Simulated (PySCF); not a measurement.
Gas-phase reaction: 2 C2H5OH + C2H2 (acetylene) → 2 CH3CHO (ethanal) + C2H6

Method: PySCF energies (xtb for GFN2) plus ideal-gas RRHO corrections (1 bar). The comparison is the NASA 1993 polynomial table, which mixes measured and estimated data. S°(298 K) at PBE0/def2-TZVP differs from the NASA 1993 table for C2H5OH (-11 J/mol/K); whether the harmonic model or the table's entry is off was not settled. † marks an energy on the PBE0/def2-TZVP geometry and frequencies; other levels use their own. CCSD(T) freezes the core. 6-31G* has spherical d functions here. All species are closed-shell singlets. B3LYP is the form with VWN-RPA correlation. No R ln 2 is added for the mirror-image form of C2H5OH. CCSD(T) isn't extrapolated to the basis-set limit; its ΔH°(298 K) is -218.8 kJ in def2-SVP and -180.7 kJ in def2-TZVPP. The harmonic model lacks anharmonicity and excited electronic states, which grow with temperature; levels with a mode under 35 cm⁻¹ are left out. Internal rotation in C2H5OH, CH3CHO (ethanal), C2H6 is treated as a harmonic vibration of one conformer, which makes the entropy rough.

ΔH° and ΔS° at 298 K: table -175 kJ, -5 J/K; B3LYP/6-31G* -256 kJ, 13 J/K; CCSD(T)/def2-SVP† -219 kJ, 13 J/K; GFN2-xTB -143 kJ, 12 J/K; HF/def2-TZVP† -206 kJ, 13 J/K.

Q: With the heat capacities included, give log10 K at 500, 600, 1000, 1200, 1600 K for each.

A: 
```csv
T (K),table,B3LYP/6-31G*,CCSD(T)/def2-SVP†,GFN2-xTB,HF/def2-TZVP†
500,17.9,27.3,23.4,15.5,22.1
600,14.8,22.8,19.6,13.0,18.5
1000,8.5,13.7,11.8,7.8,11.1
1200,6.9,11.4,9.8,6.4,9.2
1600,4.9,8.5,7.3,4.8,6.9
```
Ten kJ in ΔG° is worth 1.04 decades in K at 500 K and 0.33 at 1600 K. Holding ΔH° and ΔS° at their 298 K values would give 5.4 (table), 9.0 (B3LYP/6-31G*), 7.8 (CCSD(T)/def2-SVP†) at 1600 K.
